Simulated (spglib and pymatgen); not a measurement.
Tb: cubic, a = 5.0399 Å, b = 5.0399 Å, c = 5.0399 Å, α = 90.00°, β = 90.00°, γ = 90.00°.

Question: Compute d for (021) and (1 -1 1) and their interplanar angle.

Answer: d(021) = 2.254 Å, d(1 -1 1) = 2.910 Å, angle between normals 105.0°; both lie in the zone [3 1 -2].

Question: Compute d for (-1 1 2) and (111) and their interplanar angle.

Answer: d(-1 1 2) = 2.058 Å, d(111) = 2.910 Å, angle between normals 61.9°; both lie in the zone [-1 3 -2].

Question: Give the spacings of the planes (3 -1 -2) and (1 3 -2) and the angle between them.

Answer: d(3 -1 -2) = 1.347 Å, d(1 3 -2) = 1.347 Å, angle between normals 73.4°; both lie in the zone [425].

Coordinates from mp-7163 of the Materials Project (computed, not measured). By spglib and pymatgen, symprec 0.01 Å.
